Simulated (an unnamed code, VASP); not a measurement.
# BN in two plane-wave programs, part 2 of 3

Wanted: the spread between two codes on one cell, functional and k mesh.

VASP 6.6.1 and the unnamed code.

So far: Starting point; VASP: dielectric response, PBE.

The database entry behind the starting cell has ideal inner coordinates that were not refined, so it need not match the best structure at ambient conditions.

### Step 3. The unnamed code: dielectric response, PBE

Level of this step: the unnamed code beside VASP: Kohn-Sham DFT, plane waves, PBE (unnamed code).

The unnamed code runs on its default PAW (the set named soft_2) files.

The same cell, functional and mesh now go to the unnamed code, which takes its cutoff from its data sets.

Contents of input.yaml:

```yaml
crystal:
  lattice:
    - [2.536, 0.0, 0.0]
    - [-1.268, 2.196240424, 0.0]
    - [0.0, 0.0, 4.199]
  atoms:
    - { symbol: "N", position: [0.3333333333, 0.6666666667, 0.875] }
    - { symbol: "N", position: [0.6666666667, 0.3333333333, 0.375] }
    - { symbol: B, position: [0.3333333333, 0.6666666667, 0.5] }
    - { symbol: B, position: [0.6666666667, 0.3333333333, 0.0] }
hamiltonian:
  xc: pbe
  pseudopotentials: { kind: paw }
kpoints:
  mp_grid: { grid: [14, 14, 8] }
scf:
  occupations: { method: fixed }
dielectric:
  method: response
```

Run with:

```
> dft run input.yaml --threads 2 --pin off --max-ram 4608MiB --backend cpu --events-out ev --progress --plain --runs-dir out
```

Numbers of over 12 decimals in the logs are rounded to 6 here.

The log of the run:

```text
Engine: dft, aarch64-unknown-linux-gnu
Pseudopotentials: kind: paw
Pseudopotential: N, paw, valence charge 5, recommended cutoff 420 eV (normal), N.paw
Pseudopotential: B, paw, valence charge 3, recommended cutoff 420 eV (normal), B.paw
Functional definition: PBE
  parameter kappa = 0.804
  parameter beta = 0.066725
  exchange = pbe_x(kappa = kappa, mu = beta*pi^2/3)
  correlation = pbe_c(beta = beta)
Crystal: 4 atoms, lattice volume = 23.387 Å³
Basis set: ecut = 420 eV, 465 PW (Γ), exchange–correlation on 36×36×60 points (8 copies of the dense FFT grid, shifted against one another)
Bands: 12, of which v1, the nominal top of the filled ones, is band 8 counted from 1 (7 counted from 0)
Symmetry: 12 space group operations
k-points: 429 of 1568 (irreducible under 2 space group operations, time reversal used)
Non-local potential: N, projectors of the file, l = 0: 2, l = 1: 2, l = 2: 1
Non-local potential: B, projectors of the file, l = 0: 2, l = 1: 2, l = 2: 1
PAW form: soft (Blöchl's): semilocal exchange-correlation on the pseudo side does not see the compensation charge
PAW one-centre angular grid: N, 110 points (default); XC on 64 Gauss nodes
PAW one-centre angular grid: B, 110 points (default); XC on 64 Gauss nodes
Initial density: superposition of atomic densities (neutral atoms: chi_scale 0, normalization atom), corrected by the library's trained network
Initial wavefunctions: pseudopotential atomic-orbital guess
Functional: x = pbe(κ = 0.804, μ = 0.219515), c = pbe(β = 0.066725)
SCF iter   1: F=—  HF=-1084.470363 eV  |F-HF|=—  |Δ(HF+E_count)|=         —  Δρ=2.99e-3  dr2=1.07e-3  ethr=1.77e-3  ⟨swp⟩=4.6  Hψ=24224  notcnv=0  defer=708
preconditioner: auto → none  [insulator: Δε(μ)=5.305 eV  Ē_g=17.751 eV  n_scr=2 (ndim 8)  ℏωp=30.7 eV  f_vac=0.000  ε∞_Penn≈4.0]
SCF iter   2: F=—  HF=-1084.470564 eV  |F-HF|=—  |Δ(HF+E_count)|=   2.01e-4  Δρ=1.05e-3  dr2=1.27e-4  ethr=6.68e-6  ⟨swp⟩=2.3  Hψ=12467  notcnv=0  defer=858
SCF iter   3: F=—  HF=-1084.470686 eV  |F-HF|=—  |Δ(HF+E_count)|=   1.22e-4  Δρ=5.16e-4  dr2=1.85e-5  ethr=7.95e-7  ⟨swp⟩=2.8  Hψ=9161  notcnv=0  defer=470
SCF iter   4: F=—  HF=-1084.470739 eV  |F-HF|=—  |Δ(HF+E_count)|=   5.33e-5  Δρ=1.25e-4  dr2=1.16e-6  ethr=1.16e-7  ⟨swp⟩=2.4  Hψ=8302  notcnv=0  defer=73
SCF iter   5: F=—  HF=-1084.470742 eV  |F-HF|=—  |Δ(HF+E_count)|=   3.40e-6  Δρ=1.62e-5  dr2=1.88e-8  ethr=7.24e-9  ⟨swp⟩=2.0  Hψ=8444  notcnv=0  defer=4
SCF iter   6: F=—  HF=-1084.470742 eV  |F-HF|=—  |Δ(HF+E_count)|=   6.85e-8  Δρ=1.32e-6  dr2=1.60e-10  ethr=1.18e-10  ⟨swp⟩=2.0  Hψ=8464  notcnv=0  defer=4
SCF iter   7: F=-1084.470742 eV  HF=-1084.470742 eV  |F-HF|=1.59e-12  |Δ(HF+E_count)|=  3.86e-10  Δρ=8.91e-8  dr2=7.24e-13  ethr=1.00e-12  ⟨swp⟩=3.6  Hψ=17532  notcnv=0
SCF 1 converged in 7 iterations: F = -1084.470742 eV  dr2 = 7.24e-13
  greatest PAW one-centre occupation: 0.789 electrons in one spin orbital (limit 2), on the N atom at site 1 (counted from 0), in its partial waves of l = 0
NSCF: frozen V_eff on 2 k-points
DFPT response loops at Γ: preconditioner auto → none (the input reference at scf.mixing.eps_inf says where Resta's filter doesn't serve); β = 0.50; Broyden in place of MSR1
SCF converged after 7 iterations
Free energy (F): -1084.470742 eV
Harris-Foulkes:  -1084.470742 eV  (|F-HF|=1.59e-12)
Internal energy: -1084.470742 eV  (E = F + TS)
E sigma→0 (E₀):  -1084.470742 eV
Fermi energy:    11.493916 eV
--- Per-component energies (eV) ---
  E_band       = 54.695380
  E_kinetic    = 372.608769
  E_local      = -350.527797  (includes V_loc(G=0)·N_el)
  E_nonlocal   = 113.398978
  E_hartree    = 98.591898
  E_xc         = -187.254812
  E_vxc        = -232.937728  (∫ρ·V_xc dr)
  E_paw        = -413.031610  (= ΣΔE_a)
  E_vpaw       = -45.030835  (= ΣTr[D̂ρ^β])
  E_aug_tail   = 0.000204  (compensation charges beyond the density's cutoff)
  E_ewald      = -718.256371
  E_smearing   = -0.000000  (= −TS)
  E_closure    = -0.000000  (closes the sum)
  Σ components = -1084.470742   (vs F -1084.470742, Δ=0.00e0)
--- Band table (eV; the first three rows and the last of 429) ---
  k-point 0: bands = [... 4 lower, 9.3605, 11.2472, 11.4939, 11.4939, 19.9482, 19.9482, 20.1246, 21.1760]
  k-point 1: bands = [... 4 lower, 9.4273, 10.7191, 11.3927, 11.3927, 20.0618, 20.0618, 20.3617, 21.1713]
  k-point 2: bands = [... 4 lower, 9.6220, 9.6220, 11.1155, 11.1155, 20.3870, 20.3870, 20.7789, 21.1590]
  k-point 428: bands = [... 4 lower, 4.8187, 5.3818, 7.2509, 8.0382, 18.2314, 21.9303, 22.8639, 24.6328]
--- Dielectric response (ions clamped): 2 representative field directions + reference, on 429 of 1568 k-points (Σ response iterations 13) ---
  k mesh reduced under 2 symmetry operations, with k and −k counted as one. Each operation leaves every solved perturbation unchanged. A smaller set is not considered because the run solves the response to a homogeneous field
  ε∞ (high-frequency dielectric tensor):
        4.545847     0.000000     0.000000
        0.000000     4.545847     0.000000
        0.000000     0.000000     4.719293
  Born effective charges Z* (e; rows j = field, columns β = displacement):
    site 0:
        -1.84022    0.00000   -0.00000
         0.00000   -1.84022    0.00000
        -0.00000    0.00000   -1.94164
    site 1:
        -1.84022    0.00000   -0.00000
         0.00000   -1.84022   -0.00000
         0.00000   -0.00000   -1.94164
    site 2:
         1.84022    0.00000    0.00000
         0.00000    1.84022   -0.00000
         0.00000    0.00000    1.94164
    site 3:
         1.84022    0.00000    0.00000
         0.00000    1.84022    0.00000
         0.00000   -0.00000    1.94164
  Z* charge neutrality: 3.416e-5 e pre-enforcement
  k-mesh period / interband length: 33.6 Å / 1.44 Å = 23.34 at k = (0.0000, 0.0000, 0.0000), direct gap 8.454 eV — 14 or more, which is no proof of convergence
```

Run time: 25 s. Hardware: 2 threads of Arm Neoverse V2, shared host; peak memory 0.61 GiB.

In the SCF lines HF is the Harris–Foulkes energy and dr2 the Hartree energy of the density residual, in eV; the loop may stop once dr2 is under the threshold and the program's other checks hold. Hψ counts applications of the Hamiltonian.

### Step 4. Comparison

Known differences besides the potentials themselves: the cutoff is 420 eV in the unnamed code and 520 eV in VASP; VASP leaves aspherical gradient terms in its spheres out (LASPH is not set), the unnamed code keeps them. Total energies have different zeros and are not compared.

Both answers:

| quantity | unnamed code | VASP | difference |
| --- | --- | --- | --- |
| ε∞ xx | 4.55 | 4.53 | +0.28 % |
| ε∞ yy | 4.55 | 4.53 | +0.28 % |
| ε∞ zz | 4.72 | 4.70 | +0.30 % |
| Born charge of N1 (mean of the diagonal) (e) | -1.87 | -1.87 | -0.01 |
| Born charge of B3 (mean of the diagonal) (e) | 1.87 | 1.87 | +0.01 |

### Step 5. The unnamed code: single point, r2SCAN

With cell and atoms fixed, the geometry can't cause a difference; cores, projectors, grids and the points listed under the comparison can.

input.yaml, the sections that differ from step 3:

```yaml
hamiltonian:
  xc: r2scan
  pseudopotentials: { kind: paw }
scf:
  occupations: { method: gaussian, width: 0.05 }
  n_extra_bands: 5
output:
  forces: true
  stress: true
  eigenvalues: true
# crystal, kpoints: as in step 3
# dielectric: removed
```

The log of the run:

```text
[...]
Crystal: 4 atoms, lattice volume = 23.387 Å³
Basis set: ecut = 500 eV, 591 PW (Γ), exchange–correlation on 80×80×128 points (64 copies of the dense FFT grid, shifted against one another)
Bands: 13, of which v1, the nominal top of the filled ones, is band 8 counted from 1 (7 counted from 0)
Symmetry: 12 space group operations
[...]
k-point 0: bands = [... 4 lower, 9.1144, 11.0772, 11.3272, 11.3272, 20.5020, 20.5020, 20.6718, 21.6687, ... 1 higher]
  k-point 1: bands = [... 4 lower, 9.1840, 10.5240, 11.2225, 11.2225, 20.6180, 20.6180, 20.9371, 21.6698, ... 1 higher]
  k-point 2: bands = [... 4 lower, 9.3868, 9.3868, 10.9367, 10.9367, 20.9518, 20.9518, 21.3934, 21.6741, ... 1 higher]
  k-point 119: bands = [... 4 lower, 3.5318, 3.5318, 8.1457, 8.1457, 21.2084, 21.2084, 22.5818, 22.5818, ... 1 higher]
[key lines of the parts left out:]
SCF converged after 6 iterations
Free energy (F): -1087.934019 eV
Fermi energy:    14.263730 eV
P = ⅓ Tr σ = 3.3436 GPa (33.436 kbar)
```

Wall time 4.3 s (2 threads); peak memory 0.38 GiB.

The run ends at a pressure of 3.34 GPa, with forces up to 0.047 eV/Å.

### Step 6. VASP: single point, r2SCAN

The same cell, functional, mesh and smearing now go to VASP, with its own data sets and cutoff.

Contents of INCAR:

```
SYSTEM = BN
PREC = Accurate
ENCUT = 520
EDIFF = 1E-07
NELM = 100
ISMEAR = 0
SIGMA = 0.05
LREAL = .FALSE.
ALGO = Normal
METAGGA = R2SCAN
LASPH = .TRUE.
NBANDS = 20
LWAVE = .FALSE.
LCHARG = .FALSE.
KPAR = 4
LOPTICS = .TRUE.
NEDOS = 2000
CSHIFT = 0.15
```

Contents of POSCAR:

```
BN
1.0
    2.5360000000      0.0000000000      0.0000000000
   -1.2680000000      2.1962404240      0.0000000000
    0.0000000000      0.0000000000      4.1990000000
N B
2 2
Direct
    0.3333333333      0.6666666667      0.8750000000
    0.6666666667      0.3333333333      0.3750000000
    0.3333333333      0.6666666667      0.5000000000
    0.6666666667      0.3333333333      0.0000000000
```

Contents of KPOINTS:

```
Automatic mesh
0
Gamma
14 14 8
0 0 0
```

Potentials, in the order of the species: N and B (PBE family, release 64).

Run with:

```
> mpirun -np 4 vasp_std
```

The log of the run:

```text
[banner, memory and clock lines left out]
running    4 mpi-ranks, on    1 nodes
[...]
|                                                                             |
|               ----> ADVICE to this user running VASP <----                  |
|                                                                             |
|     You enforced a specific xc type in the INCAR file but a different       |
|     [... a line on the potential file left out ...]
|     I HOPE YOU KNOW WHAT YOU ARE DOING!                                     |
|                                                                             |

 LDA part: xc-table for (None), standard interpolation
 POSCAR, INCAR and KPOINTS ok, starting setup
[...]
entering main loop
       N       E                     dE             d eps       ncg     rms          rms(c)
DAV:   1     0.324892703600E+02    0.32489E+02   -0.81510E+03  4816   0.803E+02
DAV:   2    -0.426217366831E+02   -0.75111E+02   -0.70813E+02  6156   0.214E+02
DAV:   3    -0.447839166791E+02   -0.21622E+01   -0.21448E+01  5784   0.308E+01
DAV:   4    -0.447887957471E+02   -0.48791E-02   -0.48785E-02  5272   0.158E+00
[...]
DAV:  12    -0.382621535160E+02   -0.24031E-05   -0.94476E-06  5484   0.252E-02    0.372E-03
DAV:  13    -0.382621542179E+02   -0.70185E-06   -0.17639E-07  5212   0.393E-03    0.199E-03
DAV:  14    -0.382621542643E+02   -0.46412E-07   -0.18129E-08  2588   0.131E-03
   1 F= -.38262154E+02 E0= -.38262154E+02  d E =-.167936E-10
 optical routines
 imaginary and real dielectric function
 direction            1
 direction            2
 direction            3
```

From OUTCAR (step 6):

```text
  Total        0.7079017      0.7079017      0.5531669      0.0000000      0.0000000      0.0000000
  in kB       48.4962899     48.4962899     37.8958626      0.0000000      0.0000000      0.0000000
  external PRESSURE =      44.9628142 kB  Pullay stress =       0.0000000 kB

 POSITION                                       TOTAL-FORCE (eV/Angst)
 -----------------------------------------------------------------------------------
     -0.00000      1.46416      3.67413         0.000000     -0.000000     -0.050151
      1.26800      0.73208      1.57462        -0.000000      0.000000     -0.050151
     -0.00000      1.46416      2.09950         0.000000     -0.000000      0.050151
      1.26800      0.73208      0.00000        -0.000000     -0.000000      0.050151
 -----------------------------------------------------------------------------------
    total drift:                               -0.000000      0.000000     -0.002219

  FREE ENERGIE OF THE ION-ELECTRON SYSTEM (eV)
  ---------------------------------------------------
  free  energy   TOTEN  =       -38.2621542643 eV

  energy  without entropy=      -38.2621542643  energy(sigma->0) =      -38.26215426

[... 1 part as in an earlier step ...]

[... 2 further parts left out ...]
[key lines of the parts left out:]
E-fermi :   7.7147
```

### Step 7. Comparison

What differs besides the data sets and the points named for the pairs above, as far as they apply: VASP keeps PBE cores, the unnamed code makes them for the functional; the cutoff is 500 eV in the unnamed code and 520 eV in VASP. Total energies have different zeros and are not compared.

Compared:

| quantity | unnamed code | VASP | difference |
| --- | --- | --- | --- |
| pressure (GPa) | 3.34 | 4.50 | -1.15 |
| pressure without the unnamed code's Pulay correction (GPa) | 3.27 | 4.50 | -1.22 |
| gap on the k mesh (eV) | 5.874 | 5.839 | +0.034 |

Forces (eV/Å; atoms numbered as in POSCAR):

| atom | unnamed code x, y, z | VASP x, y, z |
| --- | --- | --- |
| N1 | 0.000, 0.000, -0.047 | 0.000, 0.000, -0.050 |
| N2 | 0.000, 0.000, -0.047 | 0.000, 0.000, -0.050 |
| B3 | 0.000, 0.000, 0.047 | 0.000, 0.000, 0.050 |
| B4 | 0.000, 0.000, 0.047 | 0.000, 0.000, 0.050 |

The forces differ by 2.0 meV/Å r.m.s., which is 6.9 % of the r.m.s. force of 0.03 eV/Å (both taken over all components). A gap on the mesh is an upper bound, since the band edges may lie between its points. The unnamed code's pressure holds a Pulay correction of 0.07 GPa; VASP's holds none.

### Step 8. What the set-up changes

Further runs change the set-up of one program: the unnamed code's method, potentials or start, or VASP's data sets, cutoff or form of LDA. The table gives the unnamed code less VASP for each quantity, since a change that brings one quantity closer may part another.

| run | r.m.s. force difference (meV/Å) | pressure (GPa) | gap on the k mesh (eV) | pressure without the unnamed code's Pulay correction (GPa) |
| --- | --- | --- | --- | --- |
| as above | 2.0 | -1.2 | 0.034 | -1.2 |
| cores kept as stored | 2.3 | -1.4 | 0.037 | -1.5 |
| unnamed code's all-electron LAPW method | 1.8 | -1.1 | 0.016 |  |
| unnamed code's larger PAW set (cutoff 900 eV) | 1.9 | -1.0 | 0.020 | -1.2 |
| norm-conserving potentials (cutoff 1252 eV) | 1.2 | 0.072 | 0.013 | -0.0053 |

Wall times of the further runs, in the table's order: the unnamed code 4.3 s, the unnamed code 31 s, the unnamed code 20 s and the unnamed code 21 s, on 2 threads of Arm Neoverse V2, shared host.

(Continued in part 3 of 3.)

[Lines on the potential files, build, host, timing and source positions are cut from VASP's logs without a mark.]

[Logs are printed without paths, hosts, clocks, repeated set-up lines and the standing remarks that a program may print on its own settings, such as how far it seeks lower states.]

[Hosts, paths, dates, database ids (printed as entryN), source tags and the programs' standing remarks are cut or masked in the printed files.]
